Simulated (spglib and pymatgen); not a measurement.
Space group P-4m2 (No. 115); a = b = 3.8063 Å, c = 17.6498 Å, α = β = γ = 90.00°

```csv
atom,site,symmetry,x,y,z
Zr,2g,2mm.,0.5000,0.0000,0.1231
Zr,2g,2mm.,0.0000,0.5000,0.3663
Ni,1c,-4m2,0.5000,0.5000,0.5000
Ni,1a,-4m2,0.0000,0.0000,0.0000
Ni,1d,-4m2,0.0000,0.0000,0.5000
As,2g,2mm.,0.0000,0.5000,0.0702
As,2g,2mm.,0.5000,0.0000,0.4197
As,2f,2mm.,0.5000,0.5000,0.2446
As,2e,2mm.,0.0000,0.0000,0.2446
```

The cell is strained by -3 % along [010]; perpendicular directions and fractional coordinates are kept.

Q: What space group results, and how do the sites split?

A: Orthorhombic, point group mm2 (order 4, from 8), Pearson symbol oP15. (No energy is implied.) Sites in one of the equivalent settings:

Space group Pmm2 (No. 25); a = 3.692 Å, b = 3.806 Å, c = 17.650 Å, α = β = γ = 90.00°

```
atom  site  symmetry       x       y       z
----  ----  --------  ------  ------  ------
Zr      1b       mm2  0.0000  0.5000  0.8769
Zr      1c       mm2  0.5000  0.0000  0.1231
Zr      1b       mm2  0.0000  0.5000  0.3663
Zr      1c       mm2  0.5000  0.0000  0.6337
Ni      1d       mm2  0.5000  0.5000  0.5000
Ni      1a       mm2  0.0000  0.0000  0.0000
Ni      1a       mm2  0.0000  0.0000  0.5000
As      1b       mm2  0.0000  0.5000  0.0702
As      1c       mm2  0.5000  0.0000  0.9298
As      1b       mm2  0.0000  0.5000  0.5803
As      1c       mm2  0.5000  0.0000  0.4197
As      1d       mm2  0.5000  0.5000  0.2446
As      1d       mm2  0.5000  0.5000  0.7554
As      1a       mm2  0.0000  0.0000  0.2446
As      1a       mm2  0.0000  0.0000  0.7554
```

The structure is the DFT-relaxed one (GGA, GGA+U or r2SCAN) of Materials Project entry mp-1215378. Analysis: spglib and pymatgen, 0.01 Å.
